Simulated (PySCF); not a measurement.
Level of theory: PBE-D3(BJ)/def2-TZVP // BP86-D3(BJ)/def2-SVP (PySCF). Isolated molecules, 0 K electronic values unless said otherwise. One relaxed conformer stands for a flexible species; it need not be the lowest. 

Reference species: [Hf(OH)4] (neutral, multiplicity 1).

```yaml
HOMO: -6.71 eV
coordination_number: 4
LUMO: -0.62 eV
```

Changed species: [Hf(OH)2(NH2)2] (2 of 4 OH replaced by NH2; the reference has 0 of 4 OH replaced by NH2).

**Question.** What does the change do to the HOMO, coordination number and LUMO?

**Answer.** the HOMO rises by 1.45 eV, to -5.26 eV; the coordination number hardly moves; the LUMO decreases by 0.03 eV, to -0.65 eV.
